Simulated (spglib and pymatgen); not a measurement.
VPO₅ in C2/c

Space group C2/c (No. 15); a = 7.0507 Å, b = 7.6399 Å, c = 7.0652 Å, α = 90.00°, β = 117.25°, γ = 90.00°

```
atom  site  symmetry       x       y       z
----  ----  --------  ------  ------  ------
V       4a        -1  0.0000  0.0000  0.0000
P       4e         2  0.0000  0.6429  0.2500
O       8f         1  0.0295  0.2404  0.5850
O       8f         1  0.3057  0.0236  0.1337
O       4e         2  0.0000  0.0581  0.2500
```

Q: Decompose the zone-centre vibrations into irreducible representations and say which are IR or Raman active.

A: Point group 2/m, 14 atoms in the primitive cell, 42 modes. Γ = 8Ag + 10Bg + 11Au + 13Bu. Acoustic: Au + 2Bu. IR active: 10Au + 11Bu. Raman active: 8Ag + 10Bg. Silent: none. (Labels as in phonopy's character tables, standard setting.)

The structure is the DFT-relaxed one (GGA, GGA+U or r2SCAN) of Materials Project entry mp-1216303. (spglib and pymatgen; tolerance 0.01 Å.)
